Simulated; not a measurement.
Input (PBE-QIDH/def2-TZVPD):

Input for the program:
```yaml
crystal:
  periodic: [false, false, false]
  atoms:
    - {symbol: Si, position_ang: [-0.00000000, -0.00000000, -0.60350061]}
    - {symbol: F, position_ang: [0.00000000, 0.00000000, 0.93877873]}
basis:
  gaussian:
    orbitals: def2-TZVPD
hamiltonian:
  xc: {name: PBE-QIDH}
total_charge: 1
magnetization: {spin_polarized: false}
correlation: {electrons: outside_noble_gas}
```

Output:

```
Functional definition: PBE-QIDH
integrals: 0.03 GiB planned
521 factors; integrals over basis functions are off by at most 9.2e-4 eV
mean field: 0.18 GiB planned
mean field evaluation 1: about -10565.6529 eV, gradient 8.3e1 eV
mean field evaluation 2: about -10565.6566 eV, gradient 8.3e1 eV
mean field evaluation 4: about -10575.6446 eV, gradient 7.5e0 eV
mean field evaluation 8: about -10575.7663 eV, gradient 7.2e-2 eV
mean field evaluation 16: about -10575.7664 eV, gradient 4.0e-6 eV
mean field -10575.76635618 eV, -388.6522450777 hartree, gradient 4.0e-6 eV, S^2 0.000000; 0 other end points of the search recorded, 0 dependent functions left out
6 core orbitals not correlated
reference -10575.76636421 eV, -388.6522453726 hartree; 5, 5 occupied and 72, 72 virtual orbitals, 521 factors
second order -9.76352634 eV of doubles, -0.00000000 eV of singles
Total energy: -10579.02087299 eV, -388.7718463644 hartree
```
